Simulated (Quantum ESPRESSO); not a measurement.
A user runs Quantum ESPRESSO on Sb2Rh (P2_1/c, 12 atoms in the cell) and asks whether the run is sound. The aim is a self-consistent single point with DFT, PBEsol, plane waves, GBRV 1.5 ultrasoft (PBESOL) pseudopotentials.

Cell that was meant: a = 6.7216 Å, b = 6.6730 Å, c = 6.8022 Å, α = 90.00°, β = 116.13°, γ = 90.00°.

Part of the input:

```fortran
  celldm(1) = 12.7020360316,
  nat = 12,
  ntyp = 2,
  ecutwfc = 20,
  ecutrho = 160,
  occupations = 'smearing',
  smearing = 'mp',
  degauss = 0.0036749,
```

Output (repeated stretches shortened):

```
     Message from routine setup:
     using ibrav=0 with symmetry is DISCOURAGED, use correct ibrav instead
     G-vector sticks info
   [... lines left out ...]
        k(    8) = (   0.3333333   0.3357636   0.1635032), wk =   0.2962963
        k(    9) = (   0.3333333   0.3357636   0.5303821), wk =   0.2962963
        k(   10) = (   0.3333333   0.3357636  -0.2033757), wk =   0.2962963

     Dense  grid:    63173 G-vectors     FFT dimensions: (  54,  54,  54)

     Smooth grid:    22355 G-vectors     FFT dimensions: (  40,  36,  40)

     Initial potential from superposition of free atoms

     starting charge     169.9995, renormalised to     180.0000

     negative rho (up, down):  2.219E-01 0.000E+00
     Self-consistent Calculation

     iteration #  1     ecut=    20.00 Ry     beta= 0.40

     negative rho (up, down):  2.507E-01 0.000E+00

     total energy              =   -2135.44549486 Ry
     estimated scf accuracy    <      32.43565413 Ry

     iteration #  2     ecut=    20.00 Ry     beta= 0.40

     negative rho (up, down):  2.377E-01 0.000E+00

     total energy              =   -2141.91453390 Ry
     estimated scf accuracy    <      18.05099463 Ry

     iteration #  3     ecut=    20.00 Ry     beta= 0.40

     negative rho (up, down):  2.390E-01 0.000E+00

     total energy              =   -2143.94887535 Ry
     estimated scf accuracy    <       0.58613197 Ry

   [... 9 blocks of this kind left out ...]

     iteration # 13     ecut=    20.00 Ry     beta= 0.40

     negative rho (up, down):  2.415E-01 0.000E+00

     total energy              =   -2144.05413551 Ry
     estimated scf accuracy    <          4.2E-10 Ry

     iteration # 14     ecut=    20.00 Ry     beta= 0.40

     negative rho (up, down):  2.415E-01 0.000E+00
     End of self-consistent calculation

   [... 11 lines left out ...]

   [... 11 lines left out ...]

     the Fermi energy is    13.1348 ev

!    total energy              =   -2144.05413551 Ry
     estimated scf accuracy    <          2.9E-11 Ry
     smearing contrib. (-TS)   =       0.00001187 Ry
     internal energy E=F+TS    =   -2144.05414738 Ry

     convergence has been achieved in  14 iterations

     negative rho (up, down):  2.415E-01 0.000E+00

     Forces acting on atoms (cartesian axes, Ry/au):

     atom    1 type  1   force =     0.01044590    0.00431990   -0.00570407
     atom    2 type  1   force =    -0.01044590   -0.00431990    0.00570407
     atom    3 type  1   force =    -0.01044590    0.00431990    0.00570407
   [... lines left out ...]
     Total force =     0.033497     Total SCF correction =     0.000017
   [... lines left out ...]

     negative rho (up, down):  2.415E-01 0.000E+00
          total   stress  (Ry/bohr**3)                   (kbar)     P=    -5895.37
  -0.04003640   0.00000000  -0.00005113        -5889.56        0.00       -7.52
   0.00000000  -0.04015723   0.00000000            0.00    -5907.33        0.00
  -0.00005113   0.00000000  -0.04003418           -7.52        0.00    -5889.23

   JOB DONE.
```

### Question
Can these results be used? Check the input.

### Answer
The run is not sound. The fault is an energy in the wrong unit. A bare number is read in the key's own unit, and eV, Ry (13.6 eV) and Ha (27.2 eV) lie far apart, so the setting ends up far from the one that was meant. To fix it, convert the value to the unit that the key expects. The run converged in 14 iterations without an error; against the sound input the free energy rises by 20.2 eV/atom, the pressure goes from -5.85 to -589.5 GPa, the largest force goes from 0.110 to 0.326 eV/Å and the gap on the mesh goes from 0.266 to 0.217 eV.

The sound input it was made from differs as follows (other fixes are possible):
```diff
-  ecutwfc = 20,
-  ecutrho = 160,
+  ecutwfc = 40,
+  ecutrho = 320,
```

With that input, the run converged in 13 iterations: free energy E − TS -29413.3693 eV; top of the valence band (on the code's own zero) 12.97 eV; gap on the k-point mesh 0.27 eV; pressure -5.85 GPa; largest force (vector length) 0.110 eV/Å (DFT, PBEsol, plane waves, GBRV 1.5 ultrasoft (PBESOL) pseudopotentials).

On the sound input: the starting cell comes from a database of computed structures (which also holds hypothetical and non-ambient phases and stackings), without a prior relaxation at this level. Its lattice was rescaled by a random factor within 2.5 % of one. Spin-orbit coupling is off. Spin polarisation is off. With a pressure of about -6 GPa the cell is away from its equilibrium volume at this level.
